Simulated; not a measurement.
**Pb2C (model cell, started as antifluorite): phonons and vibrational spectra**

How does Pb2C (model cell, started as antifluorite) vibrate, and is this structure a minimum?

Calculated with an electronic-structure code; DFT PBEsol, scalar-relativistic, plane waves, PAW.

The structure was built from a prototype and need not be the compound's stable phase.

**1. Starting point**

Symmetry: Fm-3m, No. 225, cubic system. Conventional cell: a = 5.964 Å, b = 5.964 Å, c = 5.964 Å, α = 90.00°, β = 90.00°, γ = 90.00°. C has 8 Pb at 2.58 Å nearest. Nearest to Pb lie 4 C at 2.58 Å. Farther neighbours are not listed.

**2. Rough relaxation**

A rough relaxation comes first, because large forces or stress need no tight tolerances yet.

Contents of input.yaml:

```yaml
crystal:
  lattice:
    - [0.0, 2.9819, 2.9819]
    - [2.9819, 0.0, 2.9819]
    - [2.9819, 2.9819, 0.0]
  atoms:
    - { symbol: C, position: [0.0, 0.0, 0.0] }
    - { symbol: Pb, position: [0.25, 0.25, 0.25] }
    - { symbol: Pb, position: [0.75, 0.75, 0.75] }
kpoints:
  mp_grid: { grid: [6, 6, 6] }
hamiltonian:
  xc: pbesol
scf:
  occupations: { method: gaussian, width: 0.1 }
output:
  forces: true
  stress: true
  eigenvalues: true
relax:
  adjacent_minimum: "off"
  f_tol: 0.05
  max_steps: 80
  cell: { stress_tol: 0.5 }
```

On the command line:

```bash
$ dft run input.yaml --threads 4 --pin off --max-ram 7168MiB --backend cpu --events-out ev --progress --plain --runs-dir out
```

Numbers of over 12 decimals in the logs are rounded to 6 here.

Log:

```text
The last accepted step is kept in <dir> (removed where the run ends without a failure and the disk answers)
Engine: dft, aarch64-unknown-linux-gnu
Pseudopotentials: kind: paw
Pseudopotential: C, paw, valence charge 4, recommended cutoff 420 eV (normal), C.paw
Pseudopotential: Pb, paw, valence charge 14, recommended cutoff 420 eV (normal), Pb.paw
Functional definition: PBEsol
  exchange = pbesol_x
[...]
--- Relaxed structure (5 steps of the walk, 5 accepted, 2 SCFs on fresh bases) ---
  F+E_penalty+E_count = -23752.41463111 eV   max|allowed force component| = 2.405e-16 eV/Å   (the final SCF, on the basis selected at the relaxed cell)
  cell:  # Å, volume = 68.2630 Å³
    - [0, 3.243782, 3.243782]
    - [3.243782, 0, 3.243782]
    - [3.243782, 3.243782, 0]
  atoms:
    - { symbol: C, position: [0, 0, 0] }
    - { symbol: Pb, position: [0.25, 0.25, 0.25] }
    - { symbol: Pb, position: [0.75, 0.75, 0.75] }
[key lines of the parts left out:]
SCF converged after 7 iterations
Free energy (F): -23752.414631 eV
Fermi energy:    10.768613 eV
P = ⅓ Tr σ = 0.0205 GPa (0.205 kbar)
```

Elapsed: 2.8 s, on 4 threads of Arm Neoverse V2, shared host; peak memory 0.35 GiB.

Step by step:

```tsv
step	energy less that of the first step (eV)	largest force component (eV/Å)	pressure (GPa)	volume (Å³)
1	0.0000	0.0000	29.02	53.03
2	-0.9007	0.0000	8.86	61.17
3	-1.0496	0.0000	2.53	65.58
4	-1.0660	0.0000	0.38	67.53
5*	-1.0876	0.0000	0.74	67.53
6	-1.0890	0.0000	0.02	68.26
7*	-1.0893	0.0000	0.02	68.26
```

Relaxation steps marked * repeat the geometry before them on a plane-wave basis chosen anew for their cell, so energy and pressure can jump there.

The run keeps the 48 symmetry operations that it works with, so distortions that break them were not tested.

```tsv
conventional cell, symmetrised	before	after	change
a (Å)	5.964	6.488	+8.8 %
b (Å)	5.964	6.488	+8.8 %
c (Å)	5.964	6.488	+8.8 %
volume (Å³/atom)	17.68	22.75	+28.7 %
```

Final coordinates:

```cif
data_structure
_symmetry_space_group_name_H-M 'P 1'
_symmetry_Int_Tables_number 1
_cell_length_a 4.5874
_cell_length_b 4.5874
_cell_length_c 4.5874
_cell_angle_alpha 60.000
_cell_angle_beta 60.000
_cell_angle_gamma 60.000
_cell_volume 68.26
loop_
_atom_site_label
_atom_site_type_symbol
_atom_site_fract_x
_atom_site_fract_y
_atom_site_fract_z
_atom_site_occupancy
C1 C 0.00000 0.00000 0.00000 1
Pb2 Pb 0.25000 0.25000 0.25000 1
Pb3 Pb 0.75000 0.75000 0.75000 1
```

Numbers from this step:

```
pressure          : 0.02051 GPa
volume per atom   : 22.75 Å³
gap on the k-mesh : 0 eV
```

In this step the volume went from 17.68 to 22.75 Å³/atom.

**3. Bringing the structure to rest**

The cell and atoms are relaxed, since residual forces and stress would shift the frequencies.

Contents of input.yaml:

```yaml
crystal:
  lattice:
    - [0.0, 3.2437822727, 3.2437822727]
    - [3.2437822727, 0.0, 3.2437822727]
    - [3.2437822727, 3.2437822727, 0.0]
  atoms:
    - { symbol: C, position: [0.0, 0.0, 0.0] }
    - { symbol: Pb, position: [0.25, 0.25, 0.25] }
    - { symbol: Pb, position: [0.75, 0.75, 0.75] }
kpoints:
  mp_grid: { grid: [12, 12, 12] }
hamiltonian:
  xc: pbesol
scf:
  occupations: { method: gaussian, width: 0.1 }
output:
  forces: true
  stress: true
  eigenvalues: true
  write_density: true
  write_potential: true
  elf: true
  volumetric_format: npy
relax:
  adjacent_minimum: "off"
  f_tol: 0.005
  max_steps: 80
  cell: { stress_tol: 0.05 }
```

Log:

```text
[...]
Crystal: 3 atoms, lattice volume = 68.263 Å³
Basis set: ecut = 420 eV, 1363 PW (Γ), exchange–correlation on 64×64×64 points (8 copies of the dense FFT grid, shifted against one another)
Bands: 20, of which v1, the nominal top of the filled ones, is band 16 counted from 1 (15 counted from 0)
Symmetry: 48 space group operations
[...]
k-points: 72 of 1728
[...]
SCF iter   1: F=—  HF=-23752.422513 eV  |F-HF|=—  |Δ(HF+E_count)|=         —  Δρ=7.97e-3  dr2=8.09e-2  ethr=1.77e-3  ⟨swp⟩=6.1  Hψ=7113  notcnv=0
[...]
SCF iter   6: F=-23752.406608 eV  HF=-23752.406608 eV  |F-HF|=3.17e-9  |Δ(HF+E_count)|=   3.52e-7  Δρ=2.60e-6  dr2=3.47e-9  ethr=3.13e-10  ⟨swp⟩=8.2  Hψ=11147  notcnv=0
SCF 1 converged in 6 iterations: F = -23752.406608 eV  dr2 = 3.47e-9
[...]
relax step   1: F+E_penalty+E_count = -23752.40660773 eV  Δ(F+E_penalty+E_count) = +0.000e0 eV  max|allowed force component| = 4.934e-17 eV/Å  Δτ_max = 0.0000 Å  P = +0.045 GPa  Ω = 68.263 Å³  (6 SCF iters, dr2 threshold 1.00e-7 eV, accepted)
[...]
SCF iter   1: F=—  HF=-23752.406604 eV  |F-HF|=—  |Δ(HF+E_count)|=         —  Δρ=2.93e-6  dr2=4.13e-9  ethr=1.20e-7  ⟨swp⟩=3.3  Hψ=11425  notcnv=0
eigensolver tolerance schedule: the retry pair's looser diagonalisation over-reported the residual by 9292.20 of it (diagonalisation noise at 0.56 of the residual, at the tolerance the schedule requests for it); recorded, not acted on — ethr = c·dr2/N_el stays at c = 1.0e-1
[...]
SCF iter   2: F=—  HF=-23752.406608 eV  |F-HF|=—  |Δ(HF+E_count)|=   3.41e-6  Δρ=1.06e-6  dr2=5.88e-10  ethr=1.29e-11  ⟨swp⟩=3.3  Hψ=3225  notcnv=0
[...]
SCF iter   8: F=-23752.406608 eV  HF=-23752.406608 eV  |F-HF|=3.64e-12  |Δ(HF+E_count)|=  1.82e-11  Δρ=4.98e-10  dr2=1.22e-16  ethr=1.00e-12  ⟨swp⟩=3.1  Hψ=4538  notcnv=0
SCF 2 converged in 8 iterations: F = -23752.406608 eV  dr2 = 1.22e-16
relax step   2: F+E_penalty+E_count = -23752.40660773 eV  Δ(F+E_penalty+E_count) = -1.870e-9 eV  max|allowed force component| = 4.934e-17 eV/Å  Δτ_max = 0.0000 Å  P = +0.045 GPa  Ω = 68.263 Å³  stress off target by 4.52e-2 GPa  SCF on the basis re-selected at this cell (its energy is not comparable with the rows above)  (8 SCF iters)
[...]
SCF converged after 8 iterations
Free energy (F): -23752.406608 eV
[...]
Internal energy: -23752.405061 eV  (E = F + TS)
E sigma→0 (E₀):  -23752.405834 eV
Entropy (-TS):   -0.001547 eV (-0.516 meV/atom)
Fermi energy:    10.500106 eV
[...]
--- Stress (GPa, compression-positive) ---
        0.045158       0.000000       0.000000
       -0.000000       0.045158       0.000000
       -0.000000      -0.000000       0.045158
  P = ⅓ Tr σ = 0.0452 GPa (0.452 kbar)
--- Band table (eV; the first three rows and the last of 72) ---
  k-point 0: bands = [... 12 lower, 6.0531, 9.3365, 9.3365, 9.3365, 10.2293, 10.2293, 10.2293, 15.4664]
  k-point 1: bands = [... 12 lower, 5.7680, 9.0765, 9.1670, 9.1670, 10.4461, 10.4461, 10.9524, 15.1066]
  k-point 2: bands = [... 12 lower, 5.1032, 8.8834, 8.8834, 9.1575, 10.8421, 10.8421, 11.9732, 14.7322]
  k-point 71: bands = [... 12 lower, 1.8476, 5.9061, 9.8802, 9.8802, 10.3462, 11.9452, 14.5985, 14.5985]
--- Relaxed structure (1 steps of the walk, 1 accepted, 1 SCFs on fresh bases) ---
[...]
cell:  # Å, volume = 68.2630 Å³
    - [0.0, 3.2437822727, 3.2437822727]
    - [3.2437822727, 0.0, 3.2437822727]
    - [3.2437822727, 3.2437822727, 0.0]
  atoms:
    - { symbol: C, position: [0.0, 0.0, 0.0] }
    - { symbol: Pb, position: [0.25, 0.25, 0.25] }
    - { symbol: Pb, position: [0.750000, 0.750000, 0.750000] }
```

It took 3.6 s on 4 threads; peak memory 0.42 GiB; 13 s of CPU time.

Little changed from the start: no atom moved by 0.005 Å and no cell edge by 0.1 %.

Numbers from this step:

| Quantity | Value |
| --- | --- |
| pressure | 0.04516 GPa |

Valence density in the ac plane of a cell with a along [110], b along [-110] and c along [001] of the cube at fractional y = 0.000, with atoms of C and Pb within 0.2 Å of it. It is the smooth field of the valence electrons, not physical close to the nuclei.

Ten steps, logarithmic in the rise over the least value, from '_' (0.02 × 1e0 e/Å³) to '@' (8.95 × 1e0 e/Å³), each cell a mean:
```
**++==::::::::::::::--++****++==::::::::::::::--++**
++==--::--======--::::--==++==--::--======--::::--==
--::::::==**####++--::::----::::::==**####++--::::--
....::--**%%@@@@##==::........::--**%%@@@@##==::....
__....--**%%@@@@##==::..____....--**%%@@@@##==::..__
____..--++##%%%%**==::..______..--++##%%%%**==::..__
______::--++****==::..__________::--++****==::..____
______..::------::..____________..::------::..______
________....::::....______________....::::....______
________..::::::....______________..::::::....______
______..::======--::..__________..::======--::..____
____..::==**####++--..________..::==**####++--..____
____..--**%%@@@@##==::..______..--**%%@@@@##==::..__
......--**%%@@@@##==::..........--**%%@@@@##==::....
::::::--++##%%%%**==::::::::::::--++##%%%%**==::::::
==--::::--++**++==--::----==--::::--++**++==--::----
++++--::::------::::--==++++++--::::------::::--==++
**++==::..::::::..::--++****++==::..::::::..::--++**
```
Columns run along a (9.2 Å), rows up along c (6.5 Å), edges of the conventional cell, whose origin can differ from the input's. Atoms in or near the plane, at fractional coordinates: C at (0.00, 0.00), C at (0.50, 0.00), Pb at (0.25, 0.25), Pb at (0.75, 0.25), Pb at (0.25, 0.75), Pb at (0.75, 0.75).

Electrostatic potential energy in the ac plane of a cell with a along [110], b along [-110] and c along [001] of the cube at fractional y = 0.000, with atoms of C and Pb within 0.2 Å of it. With pseudopotentials it is smooth inside the atoms' cores, unlike the true potential.

Ten even steps from '_' (-33 eV) to '@' (14 eV), each cell a mean:
```
__::%%@@@@@@%%%%@@@@@@++____::%%@@@@@@%%%%@@@@@@++__
==##@@@@%%**++++##@@@@%%++==##@@@@%%**++++##@@@@%%++
@@@@@@%%++..____--##@@@@@@@@@@@@%%++..____--##@@@@@@
@@@@@@##::__::..__++%%@@@@@@@@@@##::__::..__++%%@@@@
@@@@@@##....==--__==%%@@@@@@@@@@##....==--__==%%@@@@
@@@@@@%%--__..__..**%%@@@@@@@@@@%%--__..__..**%%@@@@
@@@@@@%%##--..::++%%@@@@@@@@@@@@%%##--..::++%%@@@@@@
@@@@@@@@%%%%####%%@@@@@@@@@@@@@@@@%%%%####%%@@@@@@@@
@@@@@@@@@@@@@@@@@@@@@@@@@@@@@@@@@@@@@@@@@@@@@@@@@@@@
@@@@@@@@@@%%%%%%@@@@@@@@@@@@@@@@@@@@%%%%%%@@@@@@@@@@
@@@@@@@@%%**++++##%%@@@@@@@@@@@@@@%%**++++##%%@@@@@@
@@@@@@%%++..____--##@@@@@@@@@@@@%%++..____--##@@@@@@
@@@@@@##::__::..__++%%@@@@@@@@@@##::__::..__++%%@@@@
@@@@@@##....==--__==%%@@@@@@@@@@##....==--__==%%@@@@
@@@@@@%%--__..__..**@@@@@@@@@@@@%%--__..__..**@@@@@@
%%@@@@@@##--..::++%%@@@@%%%%@@@@@@##--..::++%%@@@@%%
..++%%@@@@%%####%%@@@@##::..++%%@@@@%%####%%@@@@##::
__..%%@@@@@@@@@@@@@@@@==____..%%@@@@@@@@@@@@@@@@==__
```
Columns run along a (9.2 Å; values clipped at the 3rd and 97th percentile), rows up along c (6.5 Å), edges of the conventional cell, whose origin can differ from the input's. Atoms in or near the plane, at fractional coordinates: C at (0.00, 0.00), C at (0.50, 0.00), Pb at (0.25, 0.25), Pb at (0.75, 0.25), Pb at (0.25, 0.75), Pb at (0.75, 0.75).

ELF in the ac plane of a cell with a along [110], b along [-110] and c along [001] of the cube at fractional y = 0.000, with atoms of C and Pb within 0.2 Å of it. It is the smooth field of the valence electrons, not physical close to the nuclei.

Ten even steps from '0' (0.01) to '9' (0.78), each cell a mean:
```
59952233237975995223323797
99733444335899973344433589
86434433433578643443343357
33234201343233323420134323
11244100343211124410034321
01245312453110124531245311
01234444543100123444454310
00123444331000012344433100
00012222211000001222221100
00012333221000001233322100
00134444432100013444443210
01245433543100124543354310
11244201343211124420134321
22244100343222224410034322
54334312443355433431244335
98533444433799853344443379
89843343336998984334333699
38952222238953895222223895
```
Columns run along a (9.2 Å), rows up along c (6.5 Å), edges of the conventional cell, whose origin can differ from the input's. Atoms in or near the plane, at fractional coordinates: C at (0.00, 0.00), C at (0.50, 0.00), Pb at (0.25, 0.25), Pb at (0.75, 0.25), Pb at (0.25, 0.75), Pb at (0.75, 0.75).

In this step the volume went from 22.75 to 22.75 Å³/atom.

**4. Relaxing to small forces for the phonons**

Phonons need a cell at rest on their own settings, so the relaxation is repeated with tight tolerances on forces and stress, using the mesh and the filling of the phonon run that follows.

input.yaml, the sections that differ from step 3:

```yaml
scf:
  occupations: { method: methfessel_paxton, width: 0.2 }
output:
  forces: true
  stress: true
  eigenvalues: true
relax:
  adjacent_minimum: "off"
  f_tol: 0.001
  max_steps: 60
  cell: { stress_tol: 0.01 }
# crystal, kpoints, hamiltonian: as in step 3
```

Log:

```text
[...]
Crystal: 3 atoms, lattice volume = 68.263 Å³
Basis set: ecut = 420 eV, 1363 PW (Γ), exchange–correlation on 64×64×64 points (8 copies of the dense FFT grid, shifted against one another)
Bands: 20, of which v1, the nominal top of the filled ones, is band 16 counted from 1 (15 counted from 0)
Symmetry: 48 space group operations
[...]
k-points: 72 of 1728
[...]
k-point 71: bands = [... 12 lower, 1.8387, 5.8992, 9.8691, 9.8691, 10.3347, 11.9346, 14.5852, 14.5852]
--- Relaxed structure (3 steps of the walk, 2 accepted, 1 SCFs on fresh bases) ---
[...]
cell:  # Å, volume = 68.3127 Å³
    - [0, 3.244570, 3.244570]
    - [3.244570, 0, 3.244570]
    - [3.244570, 3.244570, 0]
  atoms:
    - { symbol: C, position: [0, 0, 0] }
    - { symbol: Pb, position: [0.250000, 0.250000, 0.250000] }
    - { symbol: Pb, position: [0.75, 0.75, 0.75] }
[key lines of the parts left out:]
SCF converged after 5 iterations
Free energy (F): -23752.405051 eV
Fermi energy:    10.496932 eV
P = ⅓ Tr σ = 0.0003 GPa (0.003 kbar)
```

The job ended after 6.2 s (4 threads; peak memory 0.42 GiB; 22 s of CPU time).

Little changed from the start: no atom moved by 0.005 Å and no cell edge by 0.1 %.

This step gave:

```yaml
pressure: 3.01e-4 GPa
volume_per_atom: 22.77 Å³
```

The forces vanish by symmetry and the pressure is 0.000 GPa, within the tolerances set. The cell now holds 22.77 Å³/atom.

**5. Linear response at the zone centre**

The zone centre comes first: it holds the modes that light can see, as far as symmetry allows. No field response is asked, since the mesh shows no gap.

input.yaml, the sections that differ from step 4:

```yaml
crystal:
  lattice:
    - [0.0, 3.2445700064, 3.2445700064]
    - [3.2445700064, 0.0, 3.2445700064]
    - [3.2445700064, 3.2445700064, 0.0]
  atoms:
    - { symbol: C, position: [0.0, 0.0, 0.0] }
    - { symbol: Pb, position: [0.25, 0.25, 0.25] }
    - { symbol: Pb, position: [0.75, 0.75, 0.75] }
output:
  eigenvalues: true
phonons:
  method: dfpt
# kpoints, hamiltonian, scf: as in step 4
# relax: removed
```

Log:

```text
zone centre: on kpoints.mp_grid the ground state, and the responses unless they are solved on pairs of k-points, stand on 163 of the mesh's 1728 k-points, reduced under 8 symmetry operations, with k and −k counted as one. Each operation leaves every solved displacement unchanged or reverses it
[...]
Crystal: 3 atoms, lattice volume = 68.313 Å³
Basis set: ecut = 420 eV, 1363 PW (Γ), exchange–correlation on 64×64×64 points (8 copies of the dense FFT grid, shifted against one another)
Bands: 20, of which v1, the nominal top of the filled ones, is band 16 counted from 1 (15 counted from 0)
Symmetry: 48 space group operations
k-points: 163 of 1728 (irreducible under 8 space group operations, time reversal used)
[...]
SCF iter   1: F=—  HF=-23752.420931 eV  |F-HF|=—  |Δ(HF+E_count)|=         —  Δρ=7.97e-3  dr2=8.11e-2  ethr=1.77e-3  ⟨swp⟩=5.8  Hψ=15464  notcnv=0
[...]
SCF iter  10: F=-23752.405051 eV  HF=-23752.405051 eV  |F-HF|=7.28e-12  |Δ(HF+E_count)|=  3.64e-12  S|Δr|=    0.00e0  Δρ=2.14e-8  dr2=2.64e-13  ethr=1.00e-12  ⟨swp⟩=6.2  Hψ=15642  notcnv=0
SCF 1 converged in 10 iterations: F = -23752.405051 eV  dr2 = 2.64e-13
[...]
DFPT response loops at Γ: preconditioner auto → Kerker (q_TF=auto, 2.404 Å⁻¹) (partly filled bands, converged f_vac=0.005); β = 1.00, the filter's whole step (`scf.mixing.beta` (0.50) is not read by the response loops under this deck's `scf.mixing.preconditioner`; to damp them name `kerker` or `kerker_dos`, under which they read `scf.mixing.beta`, and type it under 1.00, their step now; both keys bind the ground state too); Broyden in place of MSR1
SCF converged after 10 iterations
[...]
Free energy (F): -23752.405051 eV
[...]
Internal energy: -23752.407119 eV  (E = F + TS)
E sigma→0 (E₀):  -23752.405568 eV
Entropy (-TS):   0.002067 eV (0.689 meV/atom)
Fermi energy:    10.496932 eV
[...]
--- Band table (eV; the first three rows and the last of 163) ---
  k-point 0: bands = [... 12 lower, 6.0383, 9.3270, 9.3270, 9.3270, 10.2192, 10.2192, 10.2192, 15.4536]
  k-point 1: bands = [... 12 lower, 5.7539, 9.0668, 9.1577, 9.1577, 10.4358, 10.4358, 10.9415, 15.0939]
  k-point 2: bands = [... 12 lower, 5.0904, 8.8742, 8.8742, 9.1469, 10.8315, 10.8315, 11.9615, 14.7193]
  k-point 162: bands = [... 12 lower, 1.8387, 5.8992, 9.8691, 9.8691, 10.3347, 11.9346, 14.5852, 14.5852]
--- Phonons (Γ-DFPT): 2 representative perturbations + reference, on 163 of 1728 k-points (Σ response iterations 6) ---
  k mesh reduced under 8 symmetry operations, with k and −k counted as one. Each operation leaves every solved displacement unchanged or reverses it
  ASR residual: 6.044e-6 → 0.000e0 eV/Å²; symmetrization residual: 6.680e-7 eV/Å²
  ASR residual per site (eV/Å²): 6.04e-6 1.32e-6 1.32e-6
  Γ frequencies (cm⁻¹): 0.00 0.00 0.00 100.35 100.35 100.35 120.98 120.98 120.98
  non-analytic LO–TO correction: not included (Born effective charges unavailable; polar crystals: no LO–TO splitting at Γ)
```

Elapsed: 17 s, on 4 threads; peak memory 0.98 GiB.

This step gave:

- sum-rule residual before enforcement: 6.04e-6 eV/Å²
- point group: m-3m
- highest optical mode at the zone centre (no LO-TO term): 121.0 cm⁻¹
- lowest optical zone-centre mode: 100.3 cm⁻¹

Patterns of degenerate modes are one choice out of their space. Modes at Γ, with each element's share of the kinetic energy:

```tsv
mode	frequency (cm⁻¹)	symmetry	C %	Pb %
1	0.0	acoustic	3	97
2	0.0	acoustic	3	97
3	0.0	acoustic	3	97
4	100.3	T2g	0	100
5	100.3	T2g	0	100
6	100.3	T2g	0	100
7	121.0	T1u	97	3
8	121.0	T1u	97	3
9	121.0	T1u	97	3
```

Displacements in mode 6 (100.3 cm⁻¹), the largest set to 1:
```
C1   0.00  0.00  0.00
Pb2  0.15 -0.09 -1.00
Pb3 -0.15  0.09  1.00
```

Displacements in mode 7 (121.0 cm⁻¹), the largest set to 1:
```
C1   1.00  0.00  0.00
Pb2 -0.03  0.00  0.00
Pb3 -0.03  0.00  0.00
```

Before it was imposed, the acoustic sum rule was missed by 6.0e-6 eV/Å². Small misses are needed for a sound result but don't prove that mesh and cutoff are converged. The lowest optical mode is real, 100 cm⁻¹.

(Part 1 of 2 ends here.)

[Logs are printed without paths, hosts, clocks, repeated set-up lines and the standing remarks that a program may print on its own settings, such as how far it seeks lower states.]

[Hosts, paths, dates, database ids (printed as entryN), source tags and the programs' standing remarks are cut or masked in the printed files.]
